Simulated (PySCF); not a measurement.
Gas-phase reaction: 2 GaOH + 4 OH → 2 GaH3 + 3 O2

Computed with PySCF and rigid-rotor harmonic-oscillator thermochemistry at 1 bar. † marks an energy on the PBE0/def2-TZVP geometry and frequencies; other levels use their own. CCSD(T) freezes the core. 6-31G* has spherical d functions here. Open shells (unrestricted): OH (multiplicity 2, electronic degeneracy 4), O2 (multiplicity 3); the rest are closed-shell singlets. Spin-orbit splitting is ignored; it lowers the true energy and changes the entropy of OH. B3LYP is the form with VWN-RPA correlation. Ga: all electrons, no relativistic terms. GaOH, GaH3: computed as isolated molecules; such fragments, hydroxides, amides, oligomers or adducts are transient or little studied in the gas. CCSD(T) isn't extrapolated to the basis-set limit; its ΔH°(298 K) is 316.2 kJ in def2-SVP and 404.4 kJ in def2-TZVPP. The harmonic model lacks anharmonicity and excited electronic states, which grow with temperature; levels with a mode under 35 cm⁻¹ are left out.

```
level                ΔE electronic, kJ  ΔH°(298 K), kJ  ΔS°(298 K), J/K  ΔG°(1400 K), kJ
-------------------  -----------------  --------------  ---------------  ---------------
B3LYP/def2-TZVP†                   400             370             -179              630
CCSD(T)/def2-TZVPP†                435             404             -179              664
HF/6-31G*                          517             485             -178              745
M06-2X/def2-TZVP†                  442             412             -179              672
PBE0/def2-SVP†                     274             244             -179              504
LDA/def2-TZVP†                     188             158             -179              418
```
ΔH° is lowest at LDA/def2-TZVP† and highest at HF/6-31G*. No reference value is set beside these.
